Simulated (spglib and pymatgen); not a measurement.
Space group Pmmn, origin choice 1 (No. 59); a = 3.4282 Å, b = 3.7769 Å, c = 8.7053 Å, α = 90.00°, β = 90.00°, γ = 90.00°

```csv
atom,site,symmetry,x,y,z
V,2a,mm2,0.0000,0.0000,0.6033
Br,2b,mm2,0.0000,0.5000,0.1840
O,2b,mm2,0.5000,0.0000,0.4626
```

Problem. Expand the sites to the full conventional cell.

Solution. 6 atoms, in fractional coordinates:

| atom | x | y | z |
|---|---|---|---|
| V | 0.0000 | 0.0000 | 0.6033 |
| V | 0.5000 | 0.5000 | 0.3967 |
| Br | 0.0000 | 0.5000 | 0.1840 |
| Br | 0.5000 | 0.0000 | 0.8160 |
| O | 0.0000 | 0.5000 | 0.5374 |
| O | 0.5000 | 0.0000 | 0.4626 |

Structure: Materials Project mp-27841, relaxed with DFT. By spglib and pymatgen, symprec 0.01 Å.
